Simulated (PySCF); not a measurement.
Gas-phase reaction: 2 C2H5F + CH2FCF3 = 6 CH2F

Method: PySCF energies plus ideal-gas RRHO corrections (1 bar). † marks an energy on the PBE0/def2-TZVP geometry and frequencies; other levels use their own. MP2 and CCSD(T) freeze the core. 6-31G* has spherical d functions here. Open shells (unrestricted): CH2F (multiplicity 2); the rest are closed-shell singlets. B3LYP is the form with VWN-RPA correlation. CH2F: computed as isolated molecules; such fragments, hydroxides, amides, oligomers or adducts are transient or little studied in the gas. MP2 isn't extrapolated to the basis-set limit; its ΔH°(298 K) is 1312.1 kJ in def2-SVP and 1306.1 kJ in def2-TZVPP. CCSD(T) isn't extrapolated to the basis-set limit; its ΔH°(298 K) is 1268.0 kJ in def2-SVP and 1254.1 kJ in def2-TZVPP. The harmonic model lacks anharmonicity and excited electronic states, which grow with temperature; levels with a mode under 35 cm⁻¹ are left out. Internal rotation in C2H5F, CH2FCF3 is treated as a harmonic vibration of one conformer, which makes the entropy rough.

```
level                ΔE electronic, kJ  ΔH°(298 K), kJ  ΔS°(298 K), J/K  ΔG°(2000 K), kJ
-------------------  -----------------  --------------  ---------------  ---------------
B3LYP/def2-TZVP†                  1235            1168              573               19
CCSD(T)/def2-TZVPP†               1321            1254              573              105
HF/6-31G*                         1055             984              568             -152
HF/def2-TZVP†                      983             917              573             -233
M06-2X/def2-TZVP†                 1336            1269              573              120
MP2/def2-SVP†                     1379            1312              573              163
PBE/def2-TZVP†                    1280            1213              573               64
PBE0/def2-TZVP                    1287            1220              573               71
r2SCAN/def2-TZVP†                 1242            1175              573               26
LDA/def2-TZVP†                    1509            1442              573              293
ωB97X-V/def2-TZVP†                1336            1269              573              120
```
ΔH° is lowest at HF/def2-TZVP† and highest at LDA/def2-TZVP†. No reference value is set beside these.
